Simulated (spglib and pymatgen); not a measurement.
# AlTlO$_{2}$ structure problem

```cif
data_Al8O16Tl8
_chemical_formula_sum 'Al8 Tl8 O16'
_space_group_name_H-M_alt 'Fd-3m :1'
_space_group_IT_number 227
_space_group_name_Hall 'F 4d 2 3 -1d'
_cell_length_a 8.08544
_cell_length_b 8.08544
_cell_length_c 8.08544
_cell_angle_alpha 90.000
_cell_angle_beta 90.000
_cell_angle_gamma 90.000
loop_
_atom_site_label
_atom_site_type_symbol
_atom_site_symmetry_multiplicity
_atom_site_Wyckoff_symbol
_atom_site_fract_x
_atom_site_fract_y
_atom_site_fract_z
_atom_site_occupancy
Al1 Al 8 a 0.00000 0.00000 0.00000 1
Tl1 Tl 8 b 0.50000 0.50000 0.50000 1
O1 O 16 c 0.12500 0.12500 0.12500 1
```

Treat the ions as point charges Al +3, Tl +1, O -2: what are the Madelung potentials and the lattice sum per formula unit?

Ewald energy -109.81 eV per AlTlO2 (-10595 kJ/mol). Potentials: Al (8a) -38.32 V, Tl (8b) -7.82 V, O (16c) 24.21 V (zero of potential: the cell average). This is the point-charge term alone, without repulsion, polarisation or covalency.

Coordinates from mp-14105 of the Materials Project (computed, not measured). Worked out with spglib and pymatgen to 0.01 Å.
